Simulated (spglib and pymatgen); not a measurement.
## PrCoGe in P4/nmm

Space group P4/nmm, origin choice 1 (No. 129); a = b = 4.3091 Å, c = 6.6240 Å, α = β = γ = 90.00°

| atom | site | symmetry | x | y | z |
|---|---|---|---|---|---|
| Pr | 2c | 4mm | 0.5000 | 0.0000 | 0.3055 |
| Co | 2a | -4m2 | 0.0000 | 0.0000 | 0.0000 |
| Ge | 2c | 4mm | 0.0000 | 0.5000 | 0.1863 |

Describe the stacking of atomic layers parallel to (100) and the surface mesh of an ideal cut.

Surface mesh 4.309 Å × 6.624 Å, angle 90.0°, area 28.54 Å². The stacking repeats (up to a lateral shift) every 4.309 Å. Layers (atoms within 0.1 Å grouped), per mesh:

```json
[
 {"layer": "1", "height (Å)": "0.00", "atoms": "Co Ge Pr", "gap to next (Å)": "2.15"},
 {"layer": "2", "height (Å)": "2.15", "atoms": "Co Ge Pr", "gap to next (Å)": "2.15"}
]
```

Coordinates from mp-567712 of the Materials Project (computed, not measured). By spglib and pymatgen, symprec 0.01 Å.
